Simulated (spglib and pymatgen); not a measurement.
## CsCoO$_{2}$: a form to analyse

Space group C2/c (No. 15); a = 6.0540 Å, b = 12.3078 Å, c = 8.2067 Å, α = 90.00°, β = 90.93°, γ = 90.00°

```csv
atom,site,symmetry,x,y,z
Cs,8f,1,0.2529,0.4139,0.0669
Co,8f,1,0.2497,0.2058,0.3607
O,8f,1,0.2569,0.1482,0.5751
O,4e,2,0.0000,0.1604,0.2500
O,4e,2,0.0000,0.6696,0.2500
```

**Question.** Treat the ions as point charges Cs +1, Co +3, O -2: what are the Madelung potentials and the lattice sum per formula unit?

**Answer.** Ewald energy -102.49 eV per CsCoO2 (-9889 kJ/mol). Potentials: Cs (8f) -9.01 V, Co (8f) -33.41 V, O (8f) 23.63 V, O (4e at 0.000, 0.160, 0.250) 24.20 V, O (4e at 0.000, 0.670, 0.250) 24.30 V (zero of potential: the cell average). This is the point-charge term alone, without repulsion, polarisation or covalency.

Structure: Materials Project mp-1189563, relaxed with DFT. Analysis: spglib and pymatgen, 0.01 Å.
